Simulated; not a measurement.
**F on the O site (charge +1) in CeO2: levels by PBEsol and G0W0**

Wanted: localised states, quasiparticle levels and excitons of F on the O site (charge +1) in CeO2.

Method: PBEsol, HSE06, G0W0 and BSE in a supercell, plane waves, PAW.

In doubt: the elements are of a kind flagged for part-filled d or f shells, though by formal charges that shell is empty here, so the flag may not apply; a part-filled 4f shell, where there is one, can sit in one of many states (step 5), so energies may not be the lowest and differences between runs may mislead; derivatives with an open 4f shell can jump between states (step 5), which bears on forces and vibrations.

## Step 1: Set-up

The cell holds 24 atoms: 8 Ce, 1 F and 15 O. Its edges and angles: a = 7.647 Å, b = 7.647 Å, c = 7.647 Å, α = 60.0°, β = 60.0°, γ = 60.0°. It derives from CeO2. Nearest the centre at fractional (0.125, 0.125, 0.125): F9 at 0.00 Å, Ce2 at 2.40 Å, Ce3 at 2.40 Å, Ce1 at 2.40 Å, Ce5 at 2.40 Å, O22 at 2.66 Å, O20 at 2.66 Å, O23 at 2.66 Å. The cell carries charge +1.

The structure was relaxed with PBEsol (ions only). Spin-orbit coupling is left out unless a step names it.

## Step 2: The perfect supercell: PBEsol

This step: DFT, PBEsol, plane waves, PAW; PAW set soft_1.

Contents of input.yaml:

```yaml
crystal:
  lattice:
    - [0.0, 5.4073, 5.4073]
    - [5.4073, 0.0, 5.4073]
    - [5.4073, 5.4073, 0.0]
  atoms:
    - { symbol: Ce, position: [0.0, 0.0, 0.0] }
    - { symbol: Ce, position: [0.0, 0.0, 0.5] }
    - { symbol: Ce, position: [0.0, 0.5, 0.0] }
    - { symbol: Ce, position: [0.0, 0.5, 0.5] }
    - { symbol: Ce, position: [0.5, 0.0, 0.0] }
    - { symbol: Ce, position: [0.5, 0.0, 0.5] }
    - { symbol: Ce, position: [0.5, 0.5, 0.0] }
    - { symbol: Ce, position: [0.5, 0.5, 0.5] }
    - { symbol: O, position: [0.125, 0.125, 0.125] }
    - { symbol: O, position: [0.125, 0.125, 0.625] }
    - { symbol: O, position: [0.125, 0.625, 0.125] }
    - { symbol: O, position: [0.125, 0.625, 0.625] }
    - { symbol: O, position: [0.625, 0.125, 0.125] }
    - { symbol: O, position: [0.625, 0.125, 0.625] }
    - { symbol: O, position: [0.625, 0.625, 0.125] }
    - { symbol: O, position: [0.625, 0.625, 0.625] }
    - { symbol: O, position: [0.375, 0.375, 0.375] }
    - { symbol: O, position: [0.375, 0.375, 0.875] }
    - { symbol: O, position: [0.375, 0.875, 0.375] }
    - { symbol: O, position: [0.375, 0.875, 0.875] }
    - { symbol: O, position: [0.875, 0.375, 0.375] }
    - { symbol: O, position: [0.875, 0.375, 0.875] }
    - { symbol: O, position: [0.875, 0.875, 0.375] }
    - { symbol: O, position: [0.875, 0.875, 0.875] }
kpoints:
  mp_grid: { grid: [2, 2, 2] }
hamiltonian:
  xc: pbesol
  pseudopotentials: { kind: paw, paw: { folder: soft_1 }, xc_functional: pbe }
scf:
  occupations: { method: fixed }
  n_extra_bands: 11
output:
  eigenvalues: true
  forces: true
  stress: true
```

Command:

```console
$ dft run input.yaml --threads 8 --pin off --max-ram 17510MiB --backend cpu --events-out ev --progress --plain --runs-dir out
```

Numbers of over 12 decimals in the logs are rounded to 6 here.

The log of the run:

```text
scf.n_extra_bands = 11 over 96 filled bands (N_el = 192.0): the run solves 107 bands
Engine: dft, aarch64-unknown-linux-gnu
Pseudopotentials: kind: paw
Pseudopotential: Ce, paw, valence charge 12, recommended cutoff 420 eV (normal), soft_1/Ce.paw
Pseudopotential: O, paw, valence charge 6, recommended cutoff 420 eV (normal), soft_1/O.paw
Functional definition: PBEsol
  exchange = pbesol_x
[...]
0.000000       0.000000      -0.909654
  P = ⅓ Tr σ = -0.9097 GPa (-9.097 kbar)
--- Band table (eV) ---
  k-point 0: bands = [... 92 lower, 10.0627, 10.0673, 10.0673, 10.0673, 12.6591, 12.6591, 12.6591, 12.6591, ... 7 higher]
  k-point 1: bands = [... 92 lower, 10.3993, 10.3993, 10.3993, 10.3993, 12.7689, 12.7689, 12.7689, 12.7689, ... 7 higher]
  k-point 2: bands = [... 92 lower, 10.7042, 10.7042, 10.7042, 10.7042, 12.7334, 12.7334, 12.7688, 12.7688, ... 7 higher]
[key lines of the parts left out:]
SCF converged after 10 iterations
Free energy (F): -60896.952082 eV
Fermi energy:    10.704167 eV
```

Wall time 1.4 s (8 threads of Arm Neoverse V2, shared host); peak memory 0.9 GiB; 9 s of CPU time.

Numbers from this step:

| Quantity | Value |
| --- | --- |
| pressure | -0.9097 GPa |
| gap | 1.955 eV |
| valence top at | k = (0.000, -0.500, -0.500) |
| conduction bottom at | k = Γ |
| least direct gap | 2.029 eV |

In a supercell the zone is folded, so edges from different points of the primitive zone can meet at one k.

## Step 3: The perfect supercell: G0W0

Now the one-shot GW correction: screening in the RPA, then the self-energy of the levels asked for. This step takes PAW set soft_1 files.

This step: G0W0 on PBEsol, plane waves, PAW; PAW set soft_1.

input.yaml, as its differences from that of step 2:

```diff
@@ -37,6 +37,6 @@
   occupations: { method: fixed }
-  n_extra_bands: 11
-output:
-  eigenvalues: true
-  forces: true
-  stress: true
+gw:
+  n_empty_bands: 376
+  ecut_chi: 90.0
+  qp_bands: [v5, c5]
+  screening: { model: contour_deformation }
```

The log of the run:

```text
[...]
Crystal: 24 atoms, lattice volume = 316.207 Å³
Basis set: ecut = 420 eV, 6183 PW (Γ)
Bands: 120, of which v1, the nominal top of the filled ones, is band 96 counted from 1 (95 counted from 0)
Symmetry: 384 space group operations
[...]
k-points: 3 of 8
[...]
2    96     10.7042   -26.3903     4.0236   -22.8247  0.6954    11.1579    11.1622  root
[...]
2    98     12.7334   -23.1921   -11.5289   -36.8745  0.5776    15.2798    14.8869  root ?
     2    99     12.7688   -23.2460   -11.8836   -37.2801  0.5723    15.3382    14.9193  root ?
     2   100     12.7688   -23.2460   -11.8836   -37.2801  0.5723    15.3382    14.9193  root ?
     2   101     12.7688   -23.2460   -11.8836   -37.2801  0.5723    15.3382    14.9193  root ?
[key lines of the parts left out:]
SCF converged after 10 iterations
Free energy (F): -60896.952293 eV
Fermi energy:    10.704176 eV
```

It took 42 s on 8 threads; peak memory 2.4 GiB.

Numbers from this step:

| Item | Value |
| --- | --- |
| bands summed | 472 |
| RPA ε∞ on this mesh (eigenvalues) | 7.760, 7.760, 7.760 |
| plane waves in the screening matrix | 609 |
| G0W0 gap on the mesh | 3.688 eV |
| k of the valence top | 0, -0.5, -0.5 |
| k of the conduction bottom | 0, 0, 0 |
| starting gap on the mesh | 1.955 eV |
| least direct G0W0 gap on the computed points | 3.725 eV |

The gap on the mesh goes from 1.95 eV to 3.69 eV, a correction of +1.73 eV. The program marks an edge row as in doubt. Between the two edge states, bare exchange in place of the xc potential would open the gap by 17.07 eV, and correlation takes back 15.34 eV.

## Step 4: The perfect supercell: HSE06

HSE06 mixes in a quarter of exact exchange at short range. Exchange couples all pairs of k points, which makes a full band path dear, so levels are read on the mesh and at chosen points.

This step: DFT, HSE06, plane waves, PAW; PAW set soft_1.

input.yaml, as its differences from that of step 3:

```diff
@@ -33,10 +33,8 @@
 hamiltonian:
-  xc: pbesol
-  pseudopotentials: { kind: paw, paw: { folder: soft_1 }, xc_functional: pbe }
+  xc: hse06
+  pseudopotentials: { kind: paw, paw: { folder: soft_1 } }
 scf:
   occupations: { method: fixed }
-gw:
-  n_empty_bands: 376
-  ecut_chi: 90.0
-  qp_bands: [v5, c5]
-  screening: { model: contour_deformation }
+  n_extra_bands: 7
+output:
+  eigenvalues: true
```

The log of the run:

```text
[...]
davidson cushion auto → on  (no smearing: the cushion is to keep the highest requested band from converging to the state above it; pin scf.eigensolver.cushion to override)
Crystal: 24 atoms, lattice volume = 316.207 Å³
Basis set: ecut = 420 eV, 6183 PW (Γ)
Bands: 103, of which v1, the nominal top of the filled ones, is band 96 counted from 1 (95 counted from 0)
Symmetry: 384 space group operations
[...]
k-points: 3 of 8
[...]
Free energy (F): -61751.280150 eV
Frozen-core exchange: fock
[...]
Internal energy: -61751.280150 eV  (E = F + TS)
E sigma→0 (E₀):  -61751.280150 eV
Fermi energy:    10.032622 eV
[...]
--- Band table (eV) ---
  k-point 0: bands = [... 92 lower, 9.3886, 9.4083, 9.4083, 9.4083, 13.6227, 13.6227, 13.6227, 13.6227, ... 3 higher]
  k-point 1: bands = [... 92 lower, 9.6724, 9.6724, 9.6724, 9.6724, 13.7688, 13.7688, 13.7688, 13.7688, ... 3 higher]
  k-point 2: bands = [... 92 lower, 10.0326, 10.0326, 10.0326, 10.0326, 13.7227, 13.7227, 13.8049, 13.8049, ... 3 higher]
```

Elapsed: 32 s, on 8 threads; peak memory 2.6 GiB; 3.6 min of CPU time.

Numbers from this step:

```
gap                  : 3.590 eV
valence top at       : k = (0.000, -0.500, -0.500)
conduction bottom at : k = Γ
least direct gap     : 3.690 eV
```

The gap stands +1.64 eV against PBEsol.

## Step 5: Is the closed shell lowest? The triplet at this geometry

This step: DFT, PBEsol, plane waves, PAW; PAW set soft_1.

Contents of input.yaml:

```yaml
crystal:
  lattice:
    - [0.0, 5.4073, 5.4073]
    - [5.4073, 0.0, 5.4073]
    - [5.4073, 5.4073, 0.0]
  atoms:
    - { symbol: Ce, position: [-0.0031785074, -0.0031785074, -0.0031785074] }
    - { symbol: Ce, position: [-0.0031785074, -0.0031785074, 0.5095355223] }
    - { symbol: Ce, position: [-0.0031785074, 0.5095355223, -0.0031785074] }
    - { symbol: Ce, position: [-7.0633e-05, 0.5000235443, 0.5000235443] }
    - { symbol: Ce, position: [0.5095355223, -0.0031785074, -0.0031785074] }
    - { symbol: Ce, position: [0.5000235443, -7.0633e-05, 0.5000235443] }
    - { symbol: Ce, position: [0.5000235443, 0.5000235443, -7.0633e-05] }
    - { symbol: Ce, position: [0.5000235443, 0.5000235443, 0.5000235443] }
    - { symbol: F, position: [0.125, 0.125, 0.125] }
    - { symbol: O, position: [0.1229690245, 0.1229690245, 0.6270309755] }
    - { symbol: O, position: [0.1229690245, 0.6270309755, 0.1229690245] }
    - { symbol: O, position: [0.1229690245, 0.6270309755, 0.6270309755] }
    - { symbol: O, position: [0.6270309755, 0.1229690245, 0.1229690245] }
    - { symbol: O, position: [0.6270309755, 0.1229690245, 0.6270309755] }
    - { symbol: O, position: [0.6270309755, 0.6270309755, 0.1229690245] }
    - { symbol: O, position: [0.625, 0.625, 0.625] }
    - { symbol: O, position: [0.375, 0.375, 0.375] }
    - { symbol: O, position: [0.3711901304, 0.3711901304, 0.8788098696] }
    - { symbol: O, position: [0.3711901304, 0.8788098696, 0.3711901304] }
    - { symbol: O, position: [0.3711901304, 0.8788098696, 0.8788098696] }
    - { symbol: O, position: [0.8788098696, 0.3711901304, 0.3711901304] }
    - { symbol: O, position: [0.8788098696, 0.3711901304, 0.8788098696] }
    - { symbol: O, position: [0.8788098696, 0.8788098696, 0.3711901304] }
    - { symbol: O, position: [0.875, 0.875, 0.875] }
total_charge: 1
kpoints:
  mp_grid: { grid: [2, 2, 2] }
hamiltonian:
  xc: pbesol
  pseudopotentials: { kind: paw, paw: { folder: soft_1 }, xc_functional: pbe }
scf:
  occupations: { method: fermi_dirac, width: 0.01 }
  n_extra_bands: 12
output:
  eigenvalues: true
  forces: true
  stress: true
magnetization:
  spin_polarized: true
  initial_magnetization: 2.0
  spin_locking: { lock_magnetization: hard }
```

The log of the run:

```text
[...]
k-point 1 ↑: bands = [... 92 lower, 10.2201, 10.3007, 10.3627, 10.3627, 12.8456, 12.8456, 12.8522, 12.8662, ... 9 higher]
  k-point 2 ↑: bands = [... 92 lower, 10.4349, 10.5936, 10.6017, 10.6017, 12.8276, 12.8276, 12.8567, 12.8573, ... 9 higher]
  k-point 2 ↓: bands = [... 92 lower, 10.5179, 10.6850, 10.7062, 10.7062, 12.9283, 12.9283, 12.9557, 12.9557, ... 9 higher]
[key lines of the parts left out:]
SCF converged after 22 iterations
Magnetization: 2.0000 μB (97.0000 up, 95.0000 down)
Free energy (F): -61147.932281 eV
Fermi energy:    11.743343 (↑ 12.812431, ↓ 10.674255) eV
P = ⅓ Tr σ = 4.4862 GPa (44.862 kbar)
```

Elapsed: 8.4 s, on 8 threads; peak memory 1.3 GiB; 58 s of CPU time.

## Step 6: The defect cell: PBEsol

input.yaml, as its differences from that of step 5:

```diff
@@ -37,4 +37,4 @@
 scf:
-  occupations: { method: fermi_dirac, width: 0.01 }
-  n_extra_bands: 12
+  occupations: { method: fixed }
+  n_extra_bands: 11
 output:
@@ -43,5 +43,13 @@
   stress: true
-magnetization:
-  spin_polarized: true
-  initial_magnetization: 2.0
-  spin_locking: { lock_magnetization: hard }
+  band_densities:
+    - { bands: [v5, v5] }
+    - { bands: [v4, v4] }
+    - { bands: [v3, v3] }
+    - { bands: [v2, v2] }
+    - { bands: [v1, v1] }
+    - { bands: [c1, c1] }
+    - { bands: [c2, c2] }
+    - { bands: [c3, c3] }
+    - { bands: [c4, c4] }
+    - { bands: [c5, c5] }
+  volumetric_format: npy
```

The log of the run:

```text
[...]
Crystal: 24 atoms, lattice volume = 316.207 Å³
Basis set: ecut = 420 eV, 6183 PW (Γ), exchange–correlation on 108×108×108 points (8 copies of the dense FFT grid, shifted against one another)
Bands: 107, of which v1, the nominal top of the filled ones, is band 96 counted from 1 (95 counted from 0)
Symmetry: 24 space group operations
[...]
k-points: 3 of 8
[...]
SCF iter   1: F=—  HF=-61163.295818 eV  |F-HF|=—  |Δ(HF+E_count)|=         —  Δρ=2.67e-1  dr2=3.90e2  ethr=3.10e-3  ⟨swp⟩=3.3  Hψ=1285  notcnv=0  defer=3
[...]
SCF iter  18: F=-61149.933146 eV  HF=-61149.933146 eV  |F-HF|=1.69e-8  |Δ(HF+E_count)|=   6.06e-8  Δρ=3.69e-6  dr2=6.01e-8  ethr=5.21e-11  ⟨swp⟩=16.7  Hψ=2258  notcnv=0
SCF 1 converged in 18 iterations: F = -61149.933146 eV  dr2 = 6.01e-8
[...]
SCF converged after 18 iterations
Free energy (F): -61149.933146 eV
[...]
Internal energy: -61149.933146 eV  (E = F + TS)
E sigma→0 (E₀):  -61149.933146 eV
Fermi energy:    10.668033 eV
[...]
--- Forces (eV/Å), atoms counted from 1 ---
  atom   1  Ce    -0.00419506    -0.00419506    -0.00419506
  atom   2  Ce     0.00419506     0.00419506    -0.00419506
  atom   3  Ce     0.00419506    -0.00419506     0.00419506
  atom   4  Ce     0.00185348    -0.00185348    -0.00185348
  atom   5  Ce    -0.00419506     0.00419506     0.00419506
  atom   6  Ce    -0.00185348     0.00185348    -0.00185348
  atom   7  Ce    -0.00185348    -0.00185348     0.00185348
  atom   8  Ce     0.00185348     0.00185348     0.00185348
  atom   9  F      0.00000000    -0.00000000    -0.00000000
  atom  10  O      0.00000000    -0.00000000    -0.00382331
  atom  11  O      0.00000000    -0.00382331     0.00000000
  atom  12  O      0.00382331    -0.00000000     0.00000000
  atom  13  O     -0.00382331    -0.00000000     0.00000000
  atom  14  O      0.00000000     0.00382331    -0.00000000
[...]
atom  20  O     -0.00794386     0.00000000    -0.00000000
  atom  21  O      0.00794386     0.00000000     0.00000000
  atom  22  O     -0.00000000    -0.00794386     0.00000000
  atom  23  O     -0.00000000     0.00000000    -0.00794386
  atom  24  O     -0.00000000     0.00000000    -0.00000000
  max |Σ_I F_I| component: 3.12e-17 eV/Å
--- Stress (GPa, compression-positive) ---
        2.904091      -0.000000      -0.000000
        0.000000       2.904091       0.000000
       -0.000000       0.000000       2.904091
  P = ⅓ Tr σ = 2.9041 GPa (29.041 kbar)
--- Band table (eV) ---
  k-point 0: bands = [... 92 lower, 9.9704, 10.0910, 10.0910, 10.0910, 12.5884, 12.5884, 12.5884, 12.6032, ... 7 higher]
  k-point 1: bands = [... 92 lower, 10.2937, 10.3656, 10.4377, 10.4377, 12.6826, 12.6826, 12.6877, 12.6964, ... 7 higher]
  k-point 2: bands = [... 92 lower, 10.4826, 10.6518, 10.6680, 10.6680, 12.6669, 12.6669, 12.6880, 12.6882, ... 7 higher]
--- Band densities, each state counted as filled ---
  window                                       electrons  max residual (eV)  cut levels
  bands: [v5, v5]                               2.000000             1.1e-6           3
  bands: [v4, v4]                               2.000000             8.0e-7           2
  bands: [v3, v3]                               2.000000             2.2e-6           1
  bands: [v2, v2]                               2.000000             2.2e-6           3
  bands: [v1, v1]                               2.000000             2.2e-6           3
  bands: [c1, c1]                               2.000000             3.0e-4           3
  bands: [c2, c2]                               2.000000             1.2e-6           3
  bands: [c3, c3]                               2.000000             1.9e-6           2
  bands: [c4, c4]                               2.000000             1.9e-6           3
  bands: [c5, c5]                               2.000000             2.7e-6           3
```

It took 5.1 s on 8 threads; peak memory 1.1 GiB.

In the SCF lines HF is the Harris–Foulkes energy and dr2 the Hartree energy of the density residual, in eV; the loop may stop once dr2 is under the threshold and the program's other checks hold. Hψ counts applications of the Hamiltonian.

This step gave:

* pressure: 2.904 GPa
* highest filled to lowest empty level: 1.920 eV
* highest filled level at: k = (0.000, -0.500, -0.500)
* lowest empty level at: k = Γ
* least direct gap: 1.999 eV

Levels on the run's own zero; densities are means over the k mesh. Frontier bands, by row:

| band | lowest (eV) | highest (eV) | share of its density within 3 A of the centre | share of the cell's volume | participation ratio |
| --- | --- | --- | --- | --- | --- |
| v5 | 9.97 | 10.4 | 0.3644 | 0.3585 | 0.1545 |
| v4 | 9.97 | 10.48 | 0.3783 | 0.3585 | 0.1462 |
| v3 | 10.09 | 10.65 | 0.2795 | 0.3585 | 0.1346 |
| v2 | 10.09 | 10.67 | 0.4143 | 0.3585 | 0.1337 |
| v1 | 10.09 | 10.67 | 0.4143 | 0.3585 | 0.1337 |
| c1 | 12.59 | 12.68 | 0.4467 | 0.3585 | 0.0513 |
| c2 | 12.59 | 12.68 | 0.4467 | 0.3585 | 0.0513 |
| c3 | 12.59 | 12.69 | 0.6763 | 0.3585 | 0.0405 |
| c4 | 12.6 | 12.7 | 0.6068 | 0.3585 | 0.044 |
| c5 | 12.6 | 12.71 | 0.5356 | 0.3585 | 0.0484 |

Band density in the ac plane at fractional y = 0.125, through the centre, with atoms of F and O within 0.45 Å of it.

Ten steps, logarithmic in the rise over the least value, from '0' (0.00 Å⁻³) to '9' (0.14 Å⁻³), each cell a mean:
```
210000012211122221112
221000012211100100111
111000001111100000011
111000000011110000001
333100000123321000002
466420000135653100012
589741000136885310002
489963100126898521002
368974112113688631111
135664102211366531111
112332111211123321111
211111012222111110122
221000001212200000122
111000000110100000011
000000000011110000000
000000000124431000000
012000000136764200000
023300000136997410000
013320011125899631110
001210012113688631121
100000012211345431122
```
Columns run along a (7.6 Å), rows up along c (7.6 Å). Atoms in or near the plane, at fractional coordinates: F at (0.12, 0.12), O at (0.12, 0.63), O at (0.63, 0.12), O at (0.63, 0.63).

Band density in the ac plane at fractional y = 0.125, through the centre, with atoms of F and O within 0.45 Å of it.

Values in units of 1e-2 Å⁻³, 11 rows by 16 columns, each cell a mean:
```
0.2 0.1 0.0 0.0 0.0 0.1 0.2 0.3 0.3 0.2 0.2 0.2 0.2 0.1 0.3 0.3
0.1 0.1 0.1 0.1 0.1 0.1 0.1 0.1 0.2 0.2 0.0 0.0 0.0 0.0 0.1 0.2
0.7 0.9 0.4 0.1 0.1 0.1 0.0 0.2 0.6 1.0 0.5 0.1 0.0 0.0 0.0 0.2
2.0 7.1 5.9 1.2 0.1 0.0 0.0 0.2 1.5 6.6 6.6 1.5 0.2 0.0 0.0 0.3
0.6 3.7 7.3 3.2 0.5 0.1 0.2 0.2 0.4 3.6 7.3 3.4 0.6 0.1 0.2 0.2
0.2 0.2 0.6 0.7 0.3 0.1 0.3 0.4 0.2 0.2 0.6 0.7 0.3 0.1 0.2 0.3
0.2 0.1 0.1 0.1 0.0 0.0 0.2 0.3 0.3 0.2 0.0 0.0 0.0 0.0 0.1 0.2
0.1 0.1 0.0 0.1 0.1 0.1 0.0 0.1 0.2 0.2 0.1 0.0 0.1 0.1 0.1 0.1
0.2 0.8 0.4 0.0 0.0 0.1 0.0 0.2 1.2 3.0 1.8 0.3 0.1 0.1 0.0 0.0
0.2 2.3 3.4 0.7 0.1 0.1 0.1 0.1 1.1 6.9 9.7 2.9 0.4 0.1 0.1 0.0
0.1 0.2 0.8 0.5 0.1 0.1 0.2 0.2 0.2 1.2 3.3 2.3 0.6 0.1 0.2 0.2
```
Columns run along a (7.6 Å), rows up along c (7.6 Å). Atoms in or near the plane, at fractional coordinates: F at (0.12, 0.12), O at (0.12, 0.63), O at (0.63, 0.12), O at (0.63, 0.63).

The triplet lies +2.00 eV from this closed shell.

[end of part 1 of 2]

[Paths, hosts, dates, memory and timing lines, banners, echoed tables and standing remarks are left out of the program output.]

[Logs are printed without paths, hosts, clocks, repeated set-up lines and the standing remarks that a program may print on its own settings, such as how far it seeks lower states.]

[Runs of the session that timed out or met a known fault of the program may be left out.]

[Cells called generated may have been cut or substituted from an entry of the Crystallography Open Database or the Materials Project.]

[Hosts, paths, dates, database ids (printed as entryN), source tags and the programs' standing remarks are cut or masked in the printed files.]
